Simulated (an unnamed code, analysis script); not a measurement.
**From E(q) to J by hand: GdPd3**

Spin spirals of GdPd3 were computed at several wavevectors. Derive the leading couplings by hand from a few of them, and predict one that is withheld.

Main program and level: unnamed code; PBEsol with U = 6 eV on Gd f (ortho-atomic projectors), PAW set soft_1.

The database entry behind the starting cell differs from later determinations by our own check (about 0.3 % short), so it need not match the best structure at ambient conditions.

## (1) Starting point

Symmetry: Pm-3m, No. 221, cubic system. Conventional cell: a = 4.080 Å, b = 4.080 Å, c = 4.080 Å, α = 90.00°, β = 90.00°, γ = 90.00°. Nearest to Gd lie 12 Pd at 2.88 Å. Nearest to Pd lie 4 Gd at 2.88 Å and 8 Pd at 2.88 Å. Farther neighbours are not listed.

## (2) One of the runs

The input, input.yaml:

```yaml
crystal:
  lattice:
    - [4.08, 0.0, 0.0]
    - [0.0, 4.08, 0.0]
    - [0.0, 0.0, 4.08]
  atoms:
    - { symbol: Gd, position: [0.0, 0.0, 0.0], spin: 7.03, spin_axis: [1.0, 0.0, 0.0] }
    - { symbol: Pd, position: [0.0, 0.5, 0.5] }
    - { symbol: Pd, position: [0.5, 0.0, 0.5] }
    - { symbol: Pd, position: [0.5, 0.5, 0.0] }
kpoints:
  mp_grid: { grid: [8, 8, 8] }
hamiltonian:
  xc: pbesol
  hubbard:
    projectors: ortho-atomic
    sites: [{ species: Gd, l: f, u_eff: 6.0 }]
  pseudopotentials: { kind: paw, paw: { folder: soft_1 }, xc_functional: pbe }
scf:
  occupations: { method: fermi_dirac, width: 0.05 }
  max_iter: 120
  convergence: { dr2_threshold: 1.0e-08 }
basis:
  ecutwfc: 420.0
magnetization:
  noncollinear: true
  spin_spiral: { q: [0.5, 0.5, 0.5] }
checkpoint:
  read: start
```

On the command line:

```bash
> dft run input.yaml --threads 2 --pin off --max-ram 5632MiB --backend cpu --events-out ev --progress --plain --runs-dir out
```

Numbers of over 12 decimals in the logs are rounded to 6 here.

The log of the run:

```text
[...]
E_vhub       = -20.774134  (the Hubbard potential's part of the band-sum identity)
  E_paw        = -17641.502239  (= ΣΔE_a)
  E_vpaw       = -1506.355902  (= ΣTr[D̂ρ^β])
  E_aug_tail   = 0.000645  (compensation charges beyond the density's cutoff)
  E_ewald      = -10485.591104
  E_core_change = 1.569617  (= ΣΔE_core)
  E_smearing   = -0.011961  (= −TS)
  E_closure    = 0.000000  (closes the sum)
  Σ components = -29951.600796   (vs F -29951.600796, Δ=0.00e0)
[key lines of the parts left out:]
SCF converged after 8 iterations
Magnetization: |M| = 6.5841 μB,  M = (+6.5841, -0.0000, +0.0000) μB
Free energy (F): -29951.600796 eV
Fermi energy:    18.461191 eV
```

It took 8.3 min on 2 threads of Arm Neoverse V2, shared host; peak memory 5.1 GiB.

## (3) The energies

All runs are this input with another q; energies count from q = 0, for the one Gd atom of the cell, with the moments at 90° to the axis. The moment in the atom's sphere stays within 1 % of 7.02 μB.

| q (reciprocal lattice) | E(q) − E(0) (meV) |
| --- | --- |
| (0, 0.25, 0) | -2.63 |
| (0, 0.5, 0) | -2.80 |
| (0.25, 0.5, 0) | -3.24 |
| (0.5, 0.5, 0) | -3.76 |
| (0.25, 0.25, 0) | -2.86 |
| (0.25, 0.25, 0.25) | ? |
| (0.5, 0.5, 0.5) | -2.31 |

Wanted: the energy at q = (0.25, 0.25, 0.25).

## (4) The model

With E = −Σ J_ij e_i·e_j over ordered pairs of unit vectors, a spiral of cone angle θ has e_i·e_j = cos²θ + sin²θ cos(2π q·n) for atoms a lattice vector n apart. So E(q) − E(0) = sin²θ Σ_shells J_s c_s(q), with c_s(q) = Σ_n [1 − cos(2π q·n)] over the vectors of shell s; here sin²θ = 1.

The nearest 3 shells of Gd: 6 atoms at 4.08 Å, 12 atoms at 5.77 Å and 8 atoms at 7.07 Å.

| q | c_1 | c_2 | c_3 |
| --- | --- | --- | --- |
| (0, 0.25, 0) | 2 | 8 | 8 |
| (0, 0.5, 0) | 4 | 16 | 16 |
| (0.25, 0.5, 0) | 6 | 16 | 8 |
| (0.5, 0.5, 0) | 8 | 16 | 0 |
| (0.25, 0.25, 0) | 4 | 12 | 8 |
| (0.25, 0.25, 0.25) | 6 | 12 | 8 |
| (0.5, 0.5, 0.5) | 12 | 0 | 16 |

## (5) Solving for the couplings

3 wavevectors fix 3 couplings:

- 8 J_1 + 16 J_2 + 0 J_3 = -3.76 meV, at q = (0.5, 0.5, 0)
- 4 J_1 + 12 J_2 + 8 J_3 = -2.86 meV, at q = (0.25, 0.25, 0)
- 12 J_1 + 0 J_2 + 16 J_3 = -2.31 meV, at q = (0.5, 0.5, 0.5)

The solution is J_1 = -0.139 meV, J_2 = -0.165 meV and J_3 = -0.0398 meV. The other points test it:

| q | from the model (meV) | computed (meV) |
| --- | --- | --- |
| (0, 0.25, 0) | -1.92 | -2.63 |
| (0, 0.5, 0) | -3.84 | -2.80 |
| (0.25, 0.5, 0) | -3.80 | -3.24 |

At the withheld point, 6 × (-0.139) + 12 × (-0.165) + 8 × (-0.0398) = -3.14 meV.

## (6) An ordering temperature

In mean field, classical unit spins order at k_BT = (2/3) J(q*), where J(q) = J(0) − Σ J_s c_s(q) and q* makes it largest. Here J(0) = 6 × (-0.139) + 12 × (-0.165) + 8 × (-0.0398) = -3.14 meV. On a grid of twelfths the sum Σ J_s c_s is lowest, -3.84 meV, at q* = (0, 0, 0.5) (or a point equivalent to it), so J(q*) = 0.7013 meV. T = 2 × 0.7013 / (3 × 0.08617) = 5.43 K.

## (7) Summary of results

```yaml
predicted_at_the_withheld_point: -3.14 meV
computed_there: -3.32 meV
j_1: -0.139 meV
j_2: -0.165 meV
j_3: -0.0398 meV
mean_field_temperature_by_hand: 5.43 K
```

In words: The model predicts -3.14 meV at the withheld point, and the run gave -3.32 meV, a miss of 4.9 % of the energy range. The points that fix the couplings were chosen among well-conditioned sets, weighing the miss at the visible test points against simple coefficients; there 3 shells miss by up to 1.0 meV, 28 % of the range. That is too much: this solution does not describe the spirals, and its couplings and temperature are no more than a scale. A least-squares fit of 4 shells to the points with a result, r.m.s. miss 0.37 meV, gives J_1 = -0.176, J_2 = -0.134 and J_3 = -0.0109 meV and 3.91 K. Mean field leaves out fluctuations and runs high. No spin–orbit coupling is included. Energies are free energies at a smearing of 0.05 eV, and with partly filled levels differences shift, at times strongly, as the smearing goes to zero.

[Logs and program files are shortened in this print: banners, set-up blocks, solver, clock and traceback lines can be left out without a mark of their own.]

[Logs are printed without paths, hosts, clocks, repeated set-up lines and the standing remarks that a program may print on its own settings, such as how far it seeks lower states.]

[Hosts, paths, dates, database ids (printed as entryN), source tags and the programs' standing remarks are cut or masked in the printed files.]
